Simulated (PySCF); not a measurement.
isopropyl alcohol (C3H8O), singlet, at a GFN2-xTB geometry. Base run: PySCF with DF-SVWN5/STO-3G.

Input for PySCF:
```python
from pyscf import gto, scf, dft

mol = gto.Mole()
mol.atom = '''
    O     0.015657    1.369644   -0.141213
    C    -0.004152    0.048437    0.366666
    H     0.870159    1.767296    0.056294
    H     0.007984    0.084498    1.470361
    C    -1.308979   -0.589958   -0.095241
    C     1.206969   -0.750394   -0.114912
    H    -1.324881   -0.645023   -1.180414
    H     1.222413   -0.777630   -1.202245
    H    -2.148089    0.017951    0.230681
    H     2.132549   -0.295109    0.235339
    H    -1.407905   -1.589400    0.318428
    H     1.159493   -1.768245    0.262181
'''
mol.basis = 'sto-3g'
mol.charge = 0
mol.spin = 0
mol.verbose = 4
mol.build()

mf = dft.RKS(mol)
mf.xc = 'lda,vwn'
mf = mf.density_fit(auxbasis='def2-universal-jkfit')
mf.kernel()
```

Each row names what was changed in the base input (with any setting that the change needs).

```tsv
change	basis functions	E (Eh)	HOMO (eV)	HOMO-LUMO gap (eV)	dipole (D)	core-seconds (rough)
base	28	-190.17353	-1.51	9.04	1.30	2
basis = pcseg-0	52	-192.16504	-5.57	6.36	1.84	3
basis = LANL2DZ	52	-192.64870	-5.83	7.13	1.99	5
basis = def2-SV(P)	72	-192.50945	-5.83	6.39	1.55	5
basis = cc-pVDZ	96	…	…	6.39	…	7
basis = pcseg-1	96	-192.64208	-6.08	6.32	1.58	7
basis = 6-31G**	96	-192.67211	-5.68	6.88	1.47	7
basis = pc-1	96	-192.64408	-6.08	6.37	1.58	7
basis = 6-311G**	120	-192.73499	-6.02	6.23	1.52	9
basis = aug-pcseg-1	…	…	-6.30	…	…	10
basis = def2-TZVP	172	-192.76077	-6.23	6.22	1.56	10
basis = pcseg-2	232	…	-6.30	…	…	20
basis = cc-pVTZ	232	…	…	6.22	…	20
```

Problem. Complete the blanks.

Solution. 
- basis = cc-pVDZ, E (Eh): -192.67394
- basis = cc-pVDZ, HOMO (eV): -5.77
- basis = cc-pVDZ, dipole (D): 1.39
- basis = aug-pcseg-1, basis functions: 164
- basis = aug-pcseg-1, E (Eh): -192.65653
- basis = aug-pcseg-1, HOMO-LUMO gap (eV): 5.59
- basis = aug-pcseg-1, dipole (D): 1.57
- basis = pcseg-2, E (Eh): -192.76263
- basis = pcseg-2, HOMO-LUMO gap (eV): 5.93
- basis = pcseg-2, dipole (D): 1.59
- basis = cc-pVTZ, E (Eh): -192.75913
- basis = cc-pVTZ, HOMO (eV): -6.15
- basis = cc-pVTZ, dipole (D): 1.48

Totals compare only among sets that treat the same electrons; sets with core potentials leave the core out.
